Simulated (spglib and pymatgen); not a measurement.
Simulated powder pattern, Co Kα, λ = 1.79026 Å (kinematic, ideal powder, no thermal factors, no anomalous dispersion; the 14 strongest lines at most, above 1 %, up to 2θ = 90°):

| 2θ (°) | I/Imax (%) |
|---|---|
| 26.36 | 21 |
| 35.76 | 31 |
| 36.78 | 54 |
| 40.82 | 16 |
| 43.51 | 54 |
| 48.57 | 41 |
| 49.25 | 90 |
| 51.59 | 100 |
| 51.71 | 13 |
| 54.26 | 44 |
| 71.98 | 24 |
| 75.77 | 22 |
| 82.25 | 26 |
| 87.70 | 17 |

Which structure gives this pattern?
A) Lu(SiNi)2, I4/mmm (No. 139), a = b = 3.8870 Å, c = 9.4303 Å, α = β = γ = 90.00°
B) Sc(SiNi)2, I4/mmm (No. 139), a = b = 3.8054 Å, c = 9.4903 Å, α = β = γ = 90.00°
C) NdSiNi4, Cmmm (No. 65), a = 5.1340 Å, b = 8.2104 Å, c = 3.9257 Å, α = β = γ = 90.00°
D) Nd(SiNi)2, I4/mmm (No. 139), a = b = 4.0421 Å, c = 9.5590 Å, α = β = γ = 90.00°

C, NdSiNi4, Cmmm (No. 65), a = 5.1340 Å, b = 8.2104 Å, c = 3.9257 Å, α = β = γ = 90.00°

Other candidates: Sc(SiNi)2, DFT-relaxed, Materials Project mp-3587; Lu(SiNi)2, DFT-relaxed, Materials Project mp-12100; Nd(SiNi)2, DFT-relaxed, Materials Project mp-4007.

Coordinates from mp-1070857 of the Materials Project (computed, not measured). (spglib and pymatgen; tolerance 0.01 Å.)
